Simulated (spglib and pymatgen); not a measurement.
Total pair distribution g(r) of the ideal crystal, all pairs weighted alike, broadened by a Gaussian of σ = 0.08 Å:

```
r (Å) | g(r)
      2.1 |  0.00
      2.2 |  0.02
      2.3 | #### 0.51
      2.4 | ##################### 2.87
      2.5 | ############################## 4.16
      2.6 | ############# 1.84
      2.7 | ### 0.48
      2.8 | ## 0.28
      2.9 | #### 0.59
      3.0 | ### 0.48
      3.1 | ## 0.24
      3.2 | #### 0.54
      3.3 | ##### 0.73
      3.4 | ##### 0.75
      3.5 | ########## 1.38
      3.6 | ################# 2.31
      3.7 | ############### 2.02
      3.8 | ########### 1.47
      3.9 | ######### 1.24
      4.0 | ####### 0.91
      4.1 | ##### 0.70
      4.2 | ###### 0.82
      4.3 | ####### 0.97
      4.4 | ###### 0.84
      4.5 | ####### 0.97
      4.6 | ######## 1.08
      4.7 | ######## 1.04
      4.8 | ###### 0.83
      4.9 | #### 0.59
      5.0 | #### 0.59
      5.1 | #### 0.53
      5.2 | ##### 0.73
      5.3 | ######### 1.20
      5.4 | ######## 1.16
      5.5 | ##### 0.67
      5.6 | #### 0.53
      5.7 | ###### 0.90
      5.8 | ######## 1.17
      5.9 | ########### 1.46
      6.0 | ########## 1.39
```

### Question
Which structure gives this pair distribution?
A) Ba(GaPt)2, P2₁/c (No. 14), a = 8.4483 Å, b = 6.6715 Å, c = 8.2192 Å, α = γ = 90.00°, β = 95.65°
B) HfGaPt, P-62c (No. 190), a = b = 7.1183 Å, c = 7.0239 Å, α = β = 90.00°, γ = 120.00°
C) YbGaPt, Pnma (No. 62), a = 7.0807 Å, b = 4.3213 Å, c = 7.7095 Å, α = β = γ = 90.00°
D) Dy4Ga12Pt, Im-3m (No. 229), a = b = c = 8.5451 Å, α = β = γ = 90.00°

### Answer
A, Ba(GaPt)2, P2₁/c (No. 14), a = 8.4483 Å, b = 6.6715 Å, c = 8.2192 Å, α = γ = 90.00°, β = 95.65°

Other candidates: HfGaPt, DFT-relaxed, Materials Project mp-571609; YbGaPt, DFT-relaxed, Materials Project mp-864912; Dy4Ga12Pt, DFT-relaxed, Materials Project mp-1212792.

Coordinates from mp-504985 of the Materials Project (computed, not measured). (spglib and pymatgen; tolerance 0.01 Å.)
